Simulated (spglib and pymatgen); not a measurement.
**YCuTe₂: a form to analyse**

A powder of YCuTe2 is trigonal.

Simulated powder pattern, Fe Kα, λ = 1.93735 Å (kinematic, ideal powder, no thermal factors, no anomalous dispersion; the 18 strongest lines at most, above 1 %, up to 2θ = 90°):

```
2θ (°)  I/Imax (%)
------  ----------
16.14          6.6
29.74           13
32.61           15
34.02          100
44.71           52
49.81          4.9
52.79           55
55.57          1.7
59.10           30
61.77          1.7
63.44           14
64.30           17
68.32          3.5
71.61           13
75.52          8.9
76.25          1.4
83.20           12
87.80           16
```

Question: Index the lines and give the lattice centring and cell parameters.

Answer: Centring P, a = b = 4.3582 Å, c = 6.9006 Å, α = β = 90.00°, γ = 120.00°. Lines: 16.14° (0001), 29.74° (1 0 -1 0), 32.61° (0002), 34.02° (1 0 -1 1)+(0 1 -1 1), 44.71° (1 0 -1 2)+(0 1 -1 2), 49.81° (0003), 52.79° (1 1 -2 0), 55.57° (1 1 -2 1), 59.10° (0 1 -1 3)+(1 0 -1 3), 61.77° (2 0 -2 0), 63.44° (1 1 -2 2), 64.30° (0 2 -2 1)+(2 0 -2 1), 68.32° (0004), 71.61° (0 2 -2 2)+(2 0 -2 2), 75.52° (1 1 -2 3), 76.25° (1 0 -1 4)+(0 1 -1 4), 83.20° (2 0 -2 3)+(0 2 -2 3), 87.80° (2 1 -3 1)+(1 2 -3 1). The structure behind the pattern has space group P3m1 (No. 156); the lines alone need not fix it.

Coordinates from mp-1100868 of the Materials Project (computed, not measured). Worked out with spglib and pymatgen to 0.01 Å.
